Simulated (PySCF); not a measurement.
Gas-phase reaction: 3 GaH2Cl + 2 CH3 + C4H6 (butadiene) → 3 Ga(CH3)2Cl

Computed with PySCF and rigid-rotor harmonic-oscillator thermochemistry at 1 bar. † marks an energy on the PBE0/def2-TZVP geometry and frequencies. MP2 freezes the core. Open shells (unrestricted): CH3 (multiplicity 2); the rest are closed-shell singlets. B3LYP is the form with VWN-RPA correlation. Ga: all electrons, no relativistic terms. GaH2Cl, Ga(CH3)2Cl: computed as isolated molecules; such fragments, hydroxides, amides, oligomers or adducts are transient or little studied in the gas. MP2 isn't extrapolated to the basis-set limit.

PBE0/def2-SVP† gives ΔH°(298 K) = -761 kJ.

### Question
What do MP2/def2-SVP†, HF/def2-TZVP†, B3LYP/def2-TZVP† give?

### Answer
MP2/def2-SVP†: -755 kJ; HF/def2-TZVP†: -529 kJ; B3LYP/def2-TZVP†: -685 kJ. For scale, ΔH°(298 K) is -761 kJ at this level, -762 kJ at ωB97M-V/def2-TZVP†, and runs from -881 to -529 kJ over the 18 levels computed.
